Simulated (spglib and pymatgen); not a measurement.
## BaGe3 in I4/mmm

Space group I4/mmm (No. 139); a = b = 7.925 Å, c = 12.932 Å, α = β = γ = 90.00°

| atom | site | symmetry | x | y | z |
|---|---|---|---|---|---|
| Ba | 4e | 4mm | 0.0000 | 0.0000 | 0.1738 |
| Ba | 4d | -4m2 | 0.0000 | 0.5000 | 0.2500 |
| Ge | 8i | m2m. | 0.0000 | 0.3400 | 0.0000 |
| Ge | 16m | ..m | 0.3184 | 0.3184 | 0.0980 |

Task: Do the factor-group analysis of the Γ-point phonons.

Result: Point group 4/mmm, 16 atoms in the primitive cell, 48 modes. Γ = 4A1g + 2A2g + 3B1g + 3B2g + 6Eg + A1u + 5A2u + 2B1u + 2B2u + 7Eu. Acoustic: A2u + Eu. IR active: 4A2u + 6Eu. Raman active: 4A1g + 3B1g + 3B2g + 6Eg. Silent: 2A2g + A1u + 2B1u + 2B2u. (Labels as in phonopy's character tables, standard setting.)

The structure is the DFT-relaxed one (GGA, GGA+U or r2SCAN) of Materials Project entry mp-1105500. Analysis: spglib and pymatgen, 0.01 Å.
